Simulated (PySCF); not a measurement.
Gas-phase reaction: 2 AlH(CH3)2 = 2 AlH3 + CH4 + C3H4 (allene)

Energies from PySCF, thermal terms from the rigid-rotor harmonic-oscillator model, ideal gas at 1 bar. † marks an energy on the PBE0/def2-TZVP geometry and frequencies; other levels use their own. MP2 and CCSD(T) freeze the core. 6-31G* has spherical d functions here. All species are closed-shell singlets. B3LYP is the form with VWN-RPA correlation. Methyl groups turn as free rotors in AlH(CH3)2. AlH(CH3)2, AlH3: computed as isolated molecules; such fragments, hydroxides, amides, oligomers or adducts are transient or little studied in the gas. MP2 isn't extrapolated to the basis-set limit; its ΔH°(298 K) is 361.7 kJ in def2-SVP and 386.2 kJ in def2-TZVPP. CCSD(T) isn't extrapolated to the basis-set limit; its ΔH°(298 K) is 331.7 kJ in def2-SVP and 361.3 kJ in def2-TZVPP. The harmonic model lacks anharmonicity and excited electronic states, which grow with temperature; levels with a mode under 35 cm⁻¹ are left out.

ΔH° and ΔS° at 298 K: B3LYP/6-31G* 326 kJ, 222 J/K; CCSD(T)/def2-TZVPP† 361 kJ, 221 J/K; MP2/def2-SVP† 362 kJ, 221 J/K; PBE/def2-SVP 361 kJ, 221 J/K.

With the heat capacities included, give log10 K (1 bar) at 600, 800, 1000, 1400, 2000 K from B3LYP/6-31G*, CCSD(T)/def2-TZVPP†, MP2/def2-SVP†, PBE/def2-SVP.


```csv
T (K),B3LYP/6-31G*,CCSD(T)/def2-TZVPP†,MP2/def2-SVP†,PBE/def2-SVP
600,-16.7,-19.9,-19.9,-19.9
800,-9.6,-12.0,-12.1,-12.0
1000,-5.4,-7.4,-7.4,-7.3
1400,-0.6,-2.0,-2.0,-2.0
2000,3.0,1.9,1.9,2.0
```
